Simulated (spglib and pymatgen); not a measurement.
Space group R-3m, hexagonal axes (No. 166); a = 4.6874 Å, b = 4.6874 Å, c = 20.2739 Å, α = 90.00°, β = 90.00°, γ = 120.00°

```tsv
atom	site	symmetry	x	y	z
Li	3b	-3m	0.0000	0.0000	0.5000
Li	6c	3m	0.0000	0.0000	0.3542
Li	6c	3m	0.0000	0.0000	0.2130
Tl	6c	3m	0.0000	0.0000	0.0746
```

All Li atoms are moved by 0.15 Å along [001], the rest is kept.

Question: What space group results, and how do the sites split?

Answer: Trigonal, point group 3m (order 6, from 12), Pearson symbol hR7. (No energy is implied.) Sites in one of the equivalent settings:

Space group R3m, hexagonal axes (No. 160); a = 4.6874 Å, b = 4.6874 Å, c = 20.2739 Å, α = 90.00°, β = 90.00°, γ = 120.00°

```csv
atom,site,symmetry,x,y,z
Li,3a,3m,0.0000,0.0000,0.5074
Li,3a,3m,0.0000,0.0000,0.6532
Li,3a,3m,0.0000,0.0000,0.3616
Li,3a,3m,0.0000,0.0000,0.2204
Li,3a,3m,0.0000,0.0000,0.7944
Tl,3a,3m,0.0000,0.0000,0.9254
Tl,3a,3m,0.0000,0.0000,0.0746
```

Coordinates from mp-12283 of the Materials Project (computed, not measured). Analysis: spglib and pymatgen, 0.01 Å.
